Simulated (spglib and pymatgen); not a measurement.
Consider the following.

```
CELL_PARAMETERS angstrom
      7.89294     0.00000     0.00000
      0.00000     7.89294     0.00000
      0.00000     0.00000     5.78949
ATOMIC_POSITIONS crystal
  Rb 0.19348 0.69348 0.50000
  Rb 0.80652 0.30652 0.50000
  Rb 0.30652 0.19348 0.50000
  Rb 0.69348 0.80652 0.50000
  Rb 0.50000 0.50000 0.00000
  Rb 0.00000 0.00000 0.00000
  Si 0.00000 0.50000 0.00000
  Si 0.50000 0.00000 0.00000
  F  0.39288 0.89288 0.79109
  F  0.60712 0.10712 0.20891
  F  0.10712 0.39288 0.79109
  F  0.89288 0.60712 0.20891
  F  0.60712 0.10712 0.79109
  F  0.39288 0.89288 0.20891
  F  0.89288 0.60712 0.79109
  F  0.10712 0.39288 0.20891
  F  0.00000 0.00000 0.50000
  F  0.50000 0.50000 0.50000
  F  0.84786 0.34786 0.00000
  F  0.15214 0.65214 0.00000
  F  0.65214 0.84786 0.00000
  F  0.34786 0.15214 0.00000
```

Problem. Find the space group, the conventional cell and the occupied Wyckoff positions.

Solution. Tetragonal, point group 4/mmm, Pearson symbol tP22; the primitive cell holds 22 atoms. Sites, in one of the equivalent choices of origin:

Space group P4/mbm (No. 127); a = 7.893 Å, b = 7.893 Å, c = 5.789 Å, α = 90.00°, β = 90.00°, γ = 90.00°

| atom | site | symmetry | x | y | z |
|---|---|---|---|---|---|
| Rb | 4h | m.2m | 0.3065 | 0.1935 | 0.5000 |
| Rb | 2a | 4/m.. | 0.0000 | 0.0000 | 0.0000 |
| Si | 2d | m.mm | 0.0000 | 0.5000 | 0.0000 |
| F | 8k | ..m | 0.1071 | 0.3929 | 0.2089 |
| F | 2b | 4/m.. | 0.5000 | 0.5000 | 0.5000 |
| F | 4g | m.2m | 0.3479 | 0.1521 | 0.0000 |

Coordinates from mp-12243 of the Materials Project (computed, not measured). Worked out with spglib and pymatgen to 0.01 Å.
